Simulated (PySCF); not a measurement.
Gas-phase reaction: 2 CCl₄ + 3 H₂ = 2 CH₃Cl + 3 Cl₂

Method: PySCF energies plus ideal-gas RRHO corrections (1 bar). The comparison is the NASA 1993 polynomial table, which mixes measured and estimated data. † marks an energy on the PBE0/def2-TZVP geometry and frequencies; other levels use their own. 6-31G* has spherical d functions here. All species are closed-shell singlets. B3LYP is the form with VWN-RPA correlation. The harmonic model lacks anharmonicity and excited electronic states, which grow with temperature; levels with a mode under 35 cm⁻¹ are left out.

| level | ΔH°(298 K), kJ | minus table | ΔG°(2000 K), kJ |
|---|---|---|---|
| table | 27.6 | - | -116.0 |
| B3LYP/6-31G* | -11.8 | -39.4 | -155.1 |
| BLYP/def2-TZVP† | -34.8 | -62.4 | -177.2 |
| HF/6-31G* | -67.3 | -94.9 | -226.2 |
| HF/def2-TZVP† | -91.9 | -119.5 | -234.3 |
| M06-2X/def2-TZVP† | 17.3 | -10.3 | -125.1 |
| PBE/def2-SVP | 58.3 | 30.7 | -83.7 |
| PBE/def2-TZVP† | 11.8 | -15.8 | -130.7 |
| PBE0/def2-SVP† | 40.4 | 12.8 | -102.0 |
| LDA/def2-TZVP† | 71.3 | 43.7 | -71.1 |
